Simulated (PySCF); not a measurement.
Gas-phase reaction: H3SiCCH + 2 HCl = (CH3)2SiCl2

Computed with PySCF and rigid-rotor harmonic-oscillator thermochemistry at 1 bar. † marks an energy on the PBE0/def2-TZVP geometry and frequencies; other levels use their own. 6-31G* has spherical d functions here. All species are closed-shell singlets. B3LYP is the form with VWN-RPA correlation.

```json
[
 {"level": "B3LYP/6-31G*", "ΔH°(298 K), kJ": "-522"},
 {"level": "B3LYP/def2-TZVP†", "ΔH°(298 K), kJ": "?"},
 {"level": "PBE/def2-SVP", "ΔH°(298 K), kJ": "-534"},
 {"level": "PBE0/def2-QZVP†", "ΔH°(298 K), kJ": "?"},
 {"level": "ωB97M-V/def2-TZVP†", "ΔH°(298 K), kJ": "-536"}
]
```

Q: Some entries are withheld; supply them.

A: 
- B3LYP/def2-TZVP†, ΔH°(298 K), kJ: -486
- PBE0/def2-QZVP†, ΔH°(298 K), kJ: -541
